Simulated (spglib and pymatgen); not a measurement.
Simulated powder pattern, Cu Kα, λ = 1.54184 Å (kinematic, ideal powder, no thermal factors, no anomalous dispersion; the 14 strongest lines at most, above 1 %, up to 2θ = 90°):

```tsv
2θ (°)	I/Imax (%)
18.75	7.4
22.26	8.7
29.26	100
31.69	34
38.03	9.2
42.99	7.6
45.42	19
50.31	22
54.95	35
60.69	9.8
63.39	7.5
73.97	7.4
81.39	7.6
87.57	9.5
```

Task: Pick the candidate that matches the pattern.
A) PrBi2BrO4, P4/mmm (No. 123), a = b = 3.9935 Å, c = 9.4653 Å, α = β = γ = 90.00°
B) HoBi2BrO4, P4/mmm (No. 123), a = b = 3.9055 Å, c = 9.3400 Å, α = β = γ = 90.00°
C) TbBi2BrO4, P4/mmm (No. 123), a = b = 3.9249 Å, c = 9.2914 Å, α = β = γ = 90.00°
D) ErBi2BrO4, P4/mmm (No. 123), a = b = 3.8987 Å, c = 9.2870 Å, α = β = γ = 90.00°

Result: A, PrBi2BrO4, P4/mmm (No. 123), a = b = 3.9935 Å, c = 9.4653 Å, α = β = γ = 90.00°

Other candidates: ErBi2BrO4, DFT-relaxed, Materials Project mp-546621; HoBi2BrO4, DFT-relaxed, Materials Project mp-546625; TbBi2BrO4, DFT-relaxed, Materials Project mp-549475.

Coordinates from mp-551900 of the Materials Project (computed, not measured). Worked out with spglib and pymatgen to 0.01 Å.
